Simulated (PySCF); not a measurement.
Gas-phase reaction: 4 BBr₃ + O₂ → 6 Br₂ + 2 B₂O

Method: PySCF energies plus ideal-gas RRHO corrections (1 bar). S°(298 K) at PBE0/def2-TZVP differs from the NASA 1993 table for B₂O (+19 J/mol/K); whether the harmonic model or the table's entry is off was not settled. † marks an energy on the PBE0/def2-TZVP geometry and frequencies; other levels use their own. MP2 freezes the core. 6-31G* has spherical d functions here. Open shells (unrestricted): O₂ (multiplicity 3); the rest are closed-shell singlets. B3LYP is the form with VWN-RPA correlation. Br: all electrons, no relativistic terms. MP2 isn't extrapolated to the basis-set limit; its ΔH°(298 K) is 1684.5 kJ in def2-SVP and 1602.7 kJ in def2-TZVPP. The harmonic model lacks anharmonicity and excited electronic states, which grow with temperature; levels with a mode under 35 cm⁻¹ are left out. Strong static correlation: B₂O. Soft modes under 120 cm⁻¹ make the harmonic entropy rough for B₂O.

| level | ΔE electronic, kJ | ΔH°(298 K), kJ | ΔS°(298 K), J/K | ΔG°(600 K), kJ |
|---|---|---|---|---|
| B3LYP/6-31G* | 1402 | 1387 | 439 | 1124 |
| BLYP/def2-TZVP† | 1283 | 1266 | 462 | 989 |
| M06-2X/def2-TZVP† | 1386 | 1369 | 462 | 1092 |
| MP2/def2-SVP† | 1701 | 1684 | 462 | 1407 |
| MP2/def2-TZVPP† | 1619 | 1603 | 462 | 1325 |
| PBE/def2-SVP | 1601 | 1585 | 429 | 1327 |
| PBE/def2-TZVP† | 1485 | 1468 | 462 | 1191 |
| PBE0/def2-TZVP | 1512 | 1495 | 462 | 1217 |
| ωB97M-V/def2-TZVP† | 1397 | 1380 | 462 | 1103 |
| ωB97X-V/def2-TZVP† | 1464 | 1447 | 462 | 1170 |
ΔH° is lowest at BLYP/def2-TZVP† and highest at MP2/def2-SVP†. No reference value is set beside these.
